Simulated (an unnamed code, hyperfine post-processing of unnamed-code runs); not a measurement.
# Reading the 7Li spectrum of LiV2P2HO9

Calculated values: DFT, PBEsol+U, plane-wave PAW, default files (PAW set soft_2), collinear spin, scalar-relativistic (unnamed code), contact and point-dipole shifts scaled to 320 K with Θ = 0 K (a pure Curie law); spin-only moments, above the ordering temperature.

```xyz
30
Lattice="6.4782 0.0000 0.0000 0.0000 6.7796 0.0000 -2.7888 0.0000 8.2998" Properties=species:S:1:pos:R:3 pbc="T T T"
V     3.2391    0.0000    0.0000
V     3.2391    3.3898    0.0000
V     2.2396    5.0847    2.4094
V     1.4498    1.6949    5.8905
P     5.3813    5.0847    1.6386
P     2.8249    1.6949    2.8206
P     0.8646    5.0847    5.4793
P    -1.6918    1.6949    6.6613
O     5.0370    3.8042    0.8555
O     5.0370    6.3653    0.8555
O     4.3211    1.6949    3.1774
O     4.4094    5.0847    2.9353
O     3.3681    1.6949    6.1663
O     2.5337    5.0847    0.5013
O     2.5048    0.4250    1.9383
O     2.5048    2.9648    1.9383
O     1.8495    5.0847    4.3099
O     1.8399    1.6949    3.9900
O     1.1846    6.3547    6.3615
O     1.1846    3.8148    6.3615
O     1.1557    1.6949    7.7986
O     0.3213    5.0847    2.1335
O    -0.7200    1.6949    5.3646
O    -0.6316    5.0847    5.1224
O    -1.3476    0.4144    7.4443
O    -1.3476    2.9755    7.4443
Li   -1.6077    5.0847    6.8561
Li    5.2972    1.6949    1.4437
H    -1.2621    1.6949    4.4647
H     4.9516    5.0847    3.8351
```

7Li MAS at 11.7 T (193.6 MHz), 40 kHz, 320 K; contact and dipolar shift alone, no orbital or quadrupolar part; lines under 1.5 % of the strongest are left out. Lines of the NMR spectrum (strongest = 100):

| position (ppm) | intensity |
| --- | --- |
| -673.2 | 1.6 |
| -466.6 | 8.8 |
| -260.0 | 47 |
| -53.4 | 100 |
| 153.2 | 37 |
| 359.8 | 12 |
| 566.4 | 2.1 |

Q: Find the isotropic shifts among the lines and assign them to the Li sites.

Sidebands are spaced by 207 ppm (the spinning rate over the resonance of 193.6 MHz). An isotropic line need not be the tallest: it is the area-weighted centre of its own family of sidebands, and the one that stays put when the rate is changed. Isotropic shifts: -53 ppm for atom 27 and the 1 atom equivalent to it (3 V through links of 90 to 91° (4) and 136° (1)), reduced anisotropy 424 ppm.

Measured cost of this study's runs, whether or not they are used above (unnamed code, PBEsol+U, spin-polarised, LiV2P2HO9, 30 atoms, cutoff 420 eV), all on 4 threads of Arm Neoverse N1, shared host:

| run | k-mesh | runs | wall time |
| --- | --- | --- | --- |
| relaxation of atoms and fields at the nuclei | 4×3×3 | 1 | 8.5 min |
| SCF and fields at the nuclei | 4×4×3 | 5 | 4 to 27 min each |

[Logs are printed without paths, hosts, clocks, repeated set-up lines and the standing remarks that a program may print on its own settings, such as how far it seeks lower states.]

[Hosts, paths, dates, database ids (printed as entryN), source tags and the programs' standing remarks are cut or masked in the printed files.]
